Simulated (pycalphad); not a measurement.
An equivalent pycalphad script:

```python
from pycalphad import Database, equilibrium, calculate, variables as v
import numpy as np
db = Database('COST507.tdb')
comps = ['CU', 'ZN', 'VA']
phases = ['BCC_B2', 'CUZN_GAMMA', 'FCC_A1', 'HCP_A3', 'HCP_ZN', 'LIQUID']
eq = equilibrium(db, comps, phases, {v.X('ZN'): 0.0191, v.T: np.arange(1450, 349, -40), v.P: 101325, v.N: 1}, output=['HM', 'SM'])
```

CALPHAD calculation (pycalphad, COST 507 light-alloy database (1999)), 1 atm. No gas phase is included, though pure Zn would boil below 1450 K. These are 1990s assessments: newer ones move some temperatures and phases. Phase fractions are per mole of atoms. Diffusion is slow at the low end, where real alloys seldom reach equilibrium.

Results at three of the temperatures:

```
T = 770.00 K, P = 101325 Pa, N = 1 mol of atoms
G = -33409 J/mol, H = 11868 J/mol, S = 58.80 J/(mol K)  (SER reference)
chemical potentials (J/mol): Cu -32273, Zn -91772
phase             fraction      x(Cu)      x(Zn)
FCC_A1              1.0000     0.9809     0.0191
```

```
T = 570.00 K, P = 101325 Pa, N = 1 mol of atoms
G = -22428 J/mol, H = 6443 J/mol, S = 50.65 J/(mol K)  (SER reference)
chemical potentials (J/mol): Cu -21449, Zn -72701
phase             fraction      x(Cu)      x(Zn)
FCC_A1              1.0000     0.9809     0.0191
```

```
T = 490.00 K, P = 101325 Pa, N = 1 mol of atoms
G = -18532 J/mol, H = 4334 J/mol, S = 46.67 J/(mol K)  (SER reference)
chemical potentials (J/mol): Cu -17616, Zn -65602
phase             fraction      x(Cu)      x(Zn)
FCC_A1              1.0000     0.9809     0.0191
```

Changes of the phase set, refined by bisection:

```csv
T (K),phases above,phases below
1351.1,LIQUID,FCC_A1 + LIQUID
1348.6,FCC_A1 + LIQUID,FCC_A1
```

FCC_A1 is fcc. In Cu-Zn the hcp model also describes the ε phase near CuZn₄.
